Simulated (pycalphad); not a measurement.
CALPHAD calculation (pycalphad, COST 507 light-alloy database (1999)), 1 atm. The data set is of 1999 and partly superseded.

Molar enthalpy of Sn-0.5532Zn (wt.%) in equilibrium (SER reference):

```csv
T (K),H (kJ/mol),phases
650,17.29,liquid
630,16.72,liquid
610,16.14,liquid
590,15.57,liquid
570,14.99,liquid
550,14.41,liquid
530,13.83,liquid
520,13.54,liquid
510,13.24,liquid
490,6.58,bct (Sn) + liquid
470,4.95,bct (Sn) + hcp (Zn)
460,4.65,bct (Sn) + hcp (Zn)
450,4.35,bct (Sn) + hcp (Zn)
430,3.75,bct (Sn) + hcp (Zn)
410,3.16,bct (Sn) + hcp (Zn)
390,2.58,bct (Sn) + hcp (Zn)
370,2.01,bct (Sn) + hcp (Zn)
350,1.44,bct (Sn) + hcp (Zn)
330,0.89,bct (Sn) + hcp (Zn)
310,0.34,bct (Sn) + hcp (Zn)
```

Cooling from 510 K to 470 K, across the freezing range, releases 8.3 kJ/mol, or 70.1 J/g. The slope is 29 J/(mol K) in the liquid and 30 J/(mol K) just below the solidus, where it includes any heat of precipitation. Liquidus 502 K, solidus 472 K. Changes were sought between steps of 10 K, so a narrower field can be missed.
